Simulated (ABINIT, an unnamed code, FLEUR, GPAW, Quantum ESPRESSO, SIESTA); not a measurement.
# One structure in several programs: Rb3Bi (Fm-3m, 4 atoms in the cell)

Self-consistent single point, at a second geometry (lattice scaled by 0.98). First geometry:

```
Rb3Bi
1.0
    0.00000     4.42135     4.42135
    4.42135     0.00000     4.42135
    4.42135     4.42135     0.00000
Rb Bi
3 1
Cartesian
  6.63202   6.63202   6.63202
  2.21067   2.21067   2.21067
  4.42135   4.42135   4.42135
  0.00000   0.00000   0.00000
```

Shared settings, as the unnamed code writes them: kpoints.mp_grid.grid = 9 9 9; scf.occupations.method = fermi_dirac; scf.occupations.width = 0.1 eV. Potentials and cutoffs stand in the table.

| code | model | ΔF from the first geometry (meV/atom) | pressure (GPa) | cutoff |
|---|---|---|---|---|
| unnamed code | LDA (PW92), PAW files made with PBE | -4.7 | 0.09 | default |
| SIESTA | LDA PW92, numerical atomic orbitals DZP, PseudoDojo LDA standard norm-conserving potentials (rewritten from UPF to PSML) | 14.9 | 1.41 | grid 400 Ry |
| GPAW | LDA (Perdew-Wang 92), GPAW PAW datasets LDA (gpaw-data 1.0.1) | -4.6 | 0.06 | 600 eV |
| ABINIT | LDA (PW92), norm-conserving pseudopotentials (PseudoDojo nc-sr-04 LDA standard) | -4.8 | 0.08 | 35 Ha |
| FLEUR | LDA (Vosko-Wilk-Nusair), all-electron FLAPW (FLEUR), scalar-relativistic valence | -4.8 | – | Kmax 3.8 1/bohr |
| Quantum ESPRESSO | LDA (PW92), PseudoDojo standard norm-conserving (LDA) pseudopotentials | -4.8 | 0.08 | 70 Ry |

A dash marks a value that a program does not give, or that is left out as unsure.

On the unnamed code's run: spin-orbit coupling is off.

The spread over the programs that give each value: ΔF from the first geometry within 19.7 meV/atom; pressure within 1.35 GPa.

SIESTA uses small atom-centred bases, whose incompleteness enters pressures, forces and empty levels differently from a plane-wave cutoff. FLEUR treats all electrons, but the usual bases taken here (sphere radii, linearisation, local orbitals, empty states) were not tested for convergence, so the values are no reference for the others. The unnamed code's pressure is given at a fixed set of plane waves, as the other plane-wave codes print theirs. In the pressure, SIESTA (by 1.33) lies more than 1 GPa from the median of the plane-wave programs.

The starting cell comes from a database of computed structures (which also holds hypothetical and non-ambient phases and stackings), without a prior relaxation at this level. Its lattice was rescaled by a random factor within 2.5 % of one. For this run, on top of that: lattice scaled by 0.98.

Keys are those of the unnamed code.
